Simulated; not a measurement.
Unnamed-code run on GaSb (R3m, 2 atoms in the cell): self-consistent single point.

Method of the run: PBEsol, harder PAW files (source: dft) made with PBE (plane waves; the unnamed code).

The change in words: lattice scaled by 0.98; basis.ecutwfc: 420 eV → 1020 eV; hamiltonian.pseudopotentials: {kind: paw} (the program's default PAW files) → {kind: paw, source: dft}. Reference geometry:
```yaml
crystal:
  lattice:
    - [0.00000, 3.06525, 3.06525]
    - [3.06525, 0.00000, 3.06525]
    - [3.06525, 3.06525, 0.00000]
  atoms:
    - { symbol: Ga, position: [0.00471, 0.00471, 0.00471] }
    - { symbol: Sb, position: [0.25000, 0.25000, 0.25000] }
```

Reference input (self-consistent single point, DFT, PBEsol, plane waves, default PAW files made with PBE): basis.ecutwfc = 420 eV; kpoints.mp_grid.grid = 7 7 7; hamiltonian.xc = pbesol; hamiltonian.pseudopotentials = {kind: paw} (the program's default PAW files); scf.occupations.method = fermi_dirac; scf.occupations.width = 0.02 eV. This run's input differs from it in these lines:

Input for the unnamed code:
```diff
@@ -3,5 +3,5 @@
   lattice:
-    - [0.000000, 3.065250, 3.065250]
-    - [3.065250, 0.000000, 3.065250]
-    - [3.065250, 3.065250, 0.000000]
+    - [0.000000, 3.003945, 3.003945]
+    - [3.003945, 0.000000, 3.003945]
+    - [3.003945, 3.003945, 0.000000]
   atoms:
@@ -10,3 +10,3 @@
 basis:
-  ecutwfc: 420.0
+  ecutwfc: 1020.0
 kpoints:
@@ -15,3 +15,3 @@
   xc: pbesol
-  pseudopotentials: { kind: paw }
+  pseudopotentials: { kind: paw, source: dft }
 scf:
```

The program printed (abridged):

```
SCF iter   1: F=—  HF=-17556.632733 eV  |F-HF|=—  |Δ(HF+E_count)|=         —  Δρ=3.45e-2  dr2=6.10e-1  ethr=3.10e-3  ⟨swp⟩=7.2  Hψ=5597  notcnv=0
all-band conjugate gradients solve this SCF's bands
preconditioner: auto → none
SCF iter   2: F=—  HF=-17556.471799 eV  |F-HF|=—  |Δ(HF+E_count)|=   1.61e-1  Δρ=1.59e-2  dr2=9.56e-2  ethr=1.45e-3  ⟨swp⟩=3.0  Hψ=2461  notcnv=0  defer=40
   [... lines left out ...]
SCF iter   4: F=—  HF=-17556.445821 eV  |F-HF|=—  |Δ(HF+E_count)|=   5.62e-3  Δρ=1.57e-3  dr2=6.22e-4  ethr=5.64e-5  ⟨swp⟩=3.0  Hψ=2042  notcnv=0  defer=40
SCF iter   5: F=—  HF=-17556.445742 eV  |F-HF|=—  |Δ(HF+E_count)|=   7.93e-5  Δρ=4.42e-4  dr2=3.78e-5  ethr=1.48e-6  ⟨swp⟩=2.3  Hψ=1974  notcnv=0  defer=40
SCF iter   6: F=—  HF=-17556.445691 eV  |F-HF|=—  |Δ(HF+E_count)|=   5.10e-5  Δρ=4.78e-5  dr2=4.54e-7  ethr=9.01e-8  ⟨swp⟩=2.0  Hψ=1976  notcnv=0  defer=40
SCF iter   7: F=-17556.445691 eV  HF=-17556.445691 eV  |F-HF|=7.65e-9  |Δ(HF+E_count)|=   4.38e-7  Δρ=7.97e-6  dr2=2.32e-8  ethr=2.38e-10  ⟨swp⟩=13.2  Hψ=6575  notcnv=0
SCF 1 converged in 7 iterations: F = -17556.445691 eV  dr2 = 2.32e-8
Free energy (F): -17556.445691 eV
Internal energy: -17556.445689 eV  (E = F + TS)
E sigma→0 (E₀):  -17556.445690 eV
Entropy (-TS):   -0.000002 eV (-0.001 meV/atom)
Fermi energy:    10.096541 eV
--- Forces (eV/Å), atoms counted from 1 ---
  atom   1  Ga    -0.27569029    -0.27569029    -0.27569029
  atom   2  Sb     0.27569353     0.27569353     0.27569353
--- Stress (GPa, compression-positive) ---
        3.014125       0.787352       0.787352
        0.787352       3.014125       0.787352
        0.787352       0.787352       3.014125
  P = ⅓ Tr σ = 3.0141 GPa (30.141 kbar)
  The stress holds the Pulay correction. Without it, at fixed plane waves, as pw.x and ABINIT print it: P = 3.0110 GPa
```

The run converged in 7 iterations. Against the reference run the pressure goes from -0.37 to 3.01 GPa and the largest force goes from 0.410 to 0.478 eV/Å.

The starting cell has typed, rounded lattice constants, without a prior relaxation at this level. Its lattice was rescaled by up to half a per cent. One atom was moved a little off its site on purpose. For this run, on top of that: lattice scaled by 0.98. The unnamed code's pressure includes its estimate of the finite-basis (Pulay) stress.
